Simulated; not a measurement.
This concerns the energy of one form of Ta over another. The value is E(A) − E(B), in meV per atom.

A: Ta (Pm-3n), 8 atoms in the cell, strained: lattice held at the given values; this is a cell whose start was taken from, or built on, an entry of a structure database, and that this text hasn't matched to a measured one, k-point mesh 9×9×9 on the run's own vectors.
```yaml
crystal:
  lattice:
    - [5.28508, 0.00000, 0.00000]
    - [0.00000, 5.28508, 0.00000]
    - [0.00000, 0.00000, 5.28508]
  atoms:
    - { symbol: Ta, position: [0.25000, 0.00000, 0.50000] }
    - { symbol: Ta, position: [0.75000, 0.00000, 0.50000] }
    - { symbol: Ta, position: [0.50000, 0.75000, 0.00000] }
    - { symbol: Ta, position: [0.50000, 0.25000, 0.00000] }
    - { symbol: Ta, position: [0.00000, 0.50000, 0.75000] }
    - { symbol: Ta, position: [0.00000, 0.50000, 0.25000] }
    - { symbol: Ta, position: [0.00000, 0.00000, 0.00000] }
    - { symbol: Ta, position: [0.50000, 0.50000, 0.50000] }
```

B: Ta (bcc, Im-3m), 1 atom in the cell, k-point mesh 26×26×26 on the run's own vectors.
```xyz
1
Lattice="-1.6603 1.6603 1.6603 1.6603 -1.6603 1.6603 1.6603 1.6603 -1.6603" Properties=species:S:1:pos:R:3 pbc="T T T"
Ta     0.0000     0.0000     0.0000
```

Computed with an electronic-structure code (plane waves, PAW), its PAW set soft_1, cutoff 420 eV, 500 eV for r2SCAN. The structures are at rest with PBE, within the held lattices; other levels are single points on them. Neutral cells; Fermi-Dirac smearing of at most 0.10 eV in the solids, energies taken to zero width. The lattices are those relaxed with PBE or held as stated, so at other levels the solids can be strained, which adds to the spread. A dispersion term (D3(BJ), or D4 for r2SCAN) was computed beside these levels and is taken off wherever the name lacks it. Space groups of crystals are read within 0.01 Å. No zero-point or thermal terms. The structures are the rest points that the relaxations reached, not proven lowest. Spin-orbit coupling is left out.

### Question
What is the computed value (r2SCAN)?

### Answer
16 meV/atom for A less B, so Ta (bcc, Im-3m) (B) lies lower.

### Question
List the value at the remaining levels and say how far they part.

### Answer
| Functional | value (meV/atom) | less r2SCAN |
|---|---|---|
| PBE | 32 | 16 |

The levels shown span 16 meV/atom, from r2SCAN (16) to PBE (32).

The program is an electronic-structure code.
